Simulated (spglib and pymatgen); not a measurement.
Space group F-43m (No. 216); a = 6.9341 Å, b = 6.9341 Å, c = 6.9341 Å, α = 90.00°, β = 90.00°, γ = 90.00°

| atom | site | symmetry | x | y | z |
|---|---|---|---|---|---|
| Ce | 4a | -43m | 0.0000 | 0.0000 | 0.0000 |
| Mn | 4d | -43m | 0.7500 | 0.7500 | 0.7500 |
| Ni | 16e | .3m | 0.3762 | 0.3762 | 0.3762 |

Problem. Decompose the zone-centre vibrations into irreducible representations and say which are IR or Raman active.

Solution. Point group -43m, 6 atoms in the primitive cell, 18 modes. Γ = A1 + E + T1 + 4T2. Acoustic: T2. IR active: 3T2. Raman active: A1 + E + 3T2. Silent: T1. (Labels as in phonopy's character tables, standard setting.)

Problem. Can this crystal be polar, piezoelectric or chiral, and how many independent tensor components has it?

Solution. 
| Property | Result |
|---|---|
| Point group | -43m |
| Centre of inversion | no |
| Chiral (Sohncke) group | no |
| Spontaneous polarisation | forbidden |
| Dielectric tensor | 1 independent; non-zero ε11, ε22, ε33 |
| Piezoelectric tensor | 1 independent; non-zero d14, d25, d36 |
| Elastic tensor | 3 independent; non-zero C11, C12, C13, C22, C23, C33, C44, C55, C66 |

(Cartesian frame: a along x, b in the xy plane; Voigt indices.)

The structure is the DFT-relaxed one (GGA, GGA+U or r2SCAN) of Materials Project entry mp-5951. Analysis: spglib and pymatgen, 0.01 Å.
